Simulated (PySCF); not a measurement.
Gas-phase reaction: SiHCl + HCl + SiF4 = 2 SiHF2 + Cl2

Method: PySCF energies plus ideal-gas RRHO corrections (1 bar). † marks an energy on the PBE0/def2-TZVP geometry and frequencies; other levels use their own. CCSD(T) freezes the core. 6-31G* has spherical d functions here. Open shells (unrestricted): SiHF2 (multiplicity 2); the rest are closed-shell singlets. B3LYP is the form with VWN-RPA correlation. SiHCl, SiHF2: computed as isolated molecules; such fragments, hydroxides, amides, oligomers or adducts are transient or little studied in the gas. CCSD(T) isn't extrapolated to the basis-set limit.

```csv
level,"ΔH°(298 K), kJ"
B3LYP/def2-TZVP†,___
CCSD(T)/def2-SVP†,480
HF/6-31G*,___
M06-2X/def2-TZVP†,453
PBE/def2-SVP,___
PBE/def2-TZVP†,___
PBE0/def2-QZVP†,427
PBE0/def2-SVP†,444
r2SCAN/def2-TZVP†,422
ωB97X-V/def2-TZVP†,449
```

Problem. Complete the blanks.

Solution. 
- B3LYP/def2-TZVP†, ΔH°(298 K), kJ: 431
- HF/6-31G*, ΔH°(298 K), kJ: 436
- PBE/def2-SVP, ΔH°(298 K), kJ: 421
- PBE/def2-TZVP†, ΔH°(298 K), kJ: 409
